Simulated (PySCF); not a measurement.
A structure optimised at TPSSh-D3(BJ)/def2-TZVP, used in a PySCF frequency run:

```xyz
6

Si    -1.0746    -0.0597     0.0000
Si     1.0746     0.0597     0.0000
H     -1.8298     0.2454    -1.2330
H     -1.8298     0.2454     1.2330
H      1.8298    -0.2454     1.2330
H      1.8298    -0.2454    -1.2330
```

### Question
Write its SMILES, formula and point group.

### Answer
[SiH2]=[SiH2], H4Si2, C2h

### Question
What are its rotational constants (standard atomic weights)?

### Answer
77.379, 6.4134, 5.9789 GHz
